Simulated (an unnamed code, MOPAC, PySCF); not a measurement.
Dimer: PH3 (SMILES P) (first 4 atoms) with CH3NO (SMILES NC=O); geometry from B3LYP-D3(BJ)/def2-TZVP.
(charge 0, multiplicity 1):
```xyz
10

P      0.164     0.565    -0.263
H      1.440     0.926    -0.759
H      0.149    -0.699    -0.899
H     -0.547     1.218    -1.298
N     -0.512     0.690     3.375
C      0.259    -0.171     4.077
O      0.222    -0.326     5.278
H     -1.182     1.261     3.865
H     -0.428     0.764     2.372
H      0.949    -0.739     3.426
```

Interaction energies are E(AB) − E(A) − E(B) at the monomers' geometry in the complex; basis-set methods are counterpoise corrected. Rows marked so take none.

Rows in 3-21G carry no dispersion term and start afresh at each structure. The state reached by PM6 isn't checked.

The values were computed with the unnamed code with Gaussian orbitals; MOPAC for PM6 (differences of heats of formation); PySCF for 3-21G rows, the dispersion terms. Values without a source in brackets are computed.

Q: One of these levels gives -3.21 kcal/mol for the interaction energy. Which one is it?
(A) PBE0-D4/def2-TZVPPD
(B) B3LYP/3-21G (no counterpoise)
(C) PM6
(D) BLYP-D4/def2-TZVPPD

A: A, PBE0-D4/def2-TZVPPD. The others give -1.30 (PM6), -2.74 (BLYP-D4/def2-TZVPPD), -3.91 (B3LYP/3-21G (no counterpoise))
